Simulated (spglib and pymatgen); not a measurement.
```cif
data_Cs4Hg8
_chemical_formula_sum 'Cs4 Hg8'
_space_group_name_H-M_alt 'Imma'
_space_group_IT_number 74
_space_group_name_Hall '-I 2b 2'
_cell_length_a 5.52472
_cell_length_b 8.87055
_cell_length_c 9.54124
_cell_angle_alpha 90.000
_cell_angle_beta 90.000
_cell_angle_gamma 90.000
loop_
_space_group_symop_operation_xyz
  'x, y, z'
  '-x, -y, -z'
  '-x, -y+1/2, z'
  'x, y+1/2, -z'
  'x, -y, -z'
  '-x, y, z'
  '-x, y+1/2, -z'
  'x, -y+1/2, z'
  'x+1/2, y+1/2, z+1/2'
  '-x+1/2, -y+1/2, -z+1/2'
  '-x+1/2, -y, z+1/2'
  'x+1/2, y, -z+1/2'
  'x+1/2, -y+1/2, -z+1/2'
  '-x+1/2, y+1/2, z+1/2'
  '-x+1/2, y, -z+1/2'
  'x+1/2, -y, z+1/2'
loop_
_atom_site_label
_atom_site_type_symbol
_atom_site_symmetry_multiplicity
_atom_site_Wyckoff_symbol
_atom_site_fract_x
_atom_site_fract_y
_atom_site_fract_z
_atom_site_occupancy
Cs1 Cs 4 e 0.00000 0.25000 0.44142 1
Hg1 Hg 8 h 0.00000 0.57069 0.16670 1
```

Task: Compute the powder pattern for Cu Kα radiation (λ = 1.54184 Å).

Result: Simulated powder pattern, Cu Kα, λ = 1.54184 Å (kinematic, ideal powder, no thermal factors, no anomalous dispersion; the 30 strongest lines at most, above 1 %, up to 2θ = 90°):

| 2θ (°) | d (Å) | I/Imax (%) | hkl |
|---|---|---|---|
| 13.63 | 6.497 | 36 | (011) |
| 18.56 | 4.781 | 11 | (101) |
| 20.02 | 4.435 | 11 | (020) |
| 26.66 | 3.344 | 88 | (112) |
| 27.43 | 3.252 | 90 | (121) |
| 27.46 | 3.248 | 36 | (022) |
| 31.68 | 2.824 | 75 | (031) |
| 32.41 | 2.762 | 67 | (200) |
| 32.48 | 2.756 | 100 | (103) |
| 38.45 | 2.341 | 23 | (123) |
| 39.39 | 2.288 | 36 | (132) |
| 42.98 | 2.104 | 22 | (222) |
| 45.06 | 2.012 | 10.0 | (141) |
| 45.96 | 1.975 | 54 | (231) |
| 48.82 | 1.866 | 11 | (015) |
| 51.96 | 1.760 | 56 | (134) |
| 54.40 | 1.687 | 12 | (312) |
| 54.83 | 1.674 | 13 | (321) |
| 57.86 | 1.594 | 20 | (303) |
| 57.91 | 1.592 | 24 | (152) |
| 59.82 | 1.546 | 12 | (215) |
| 62.53 | 1.485 | 9.6 | (332) |
| 71.71 | 1.316 | 11 | (226) |
| 72.26 | 1.307 | 21 | (334) |
| 72.52 | 1.303 | 11 | (260) |
| 72.56 | 1.303 | 17 | (163) |
| 76.83 | 1.241 | 12 | (431) |
| 77.31 | 1.234 | 11 | (352) |
| 81.94 | 1.176 | 11 | (255) |
| 86.07 | 1.130 | 11 | (237) |

Structure: Materials Project mp-574379, relaxed with DFT. Worked out with spglib and pymatgen to 0.01 Å.
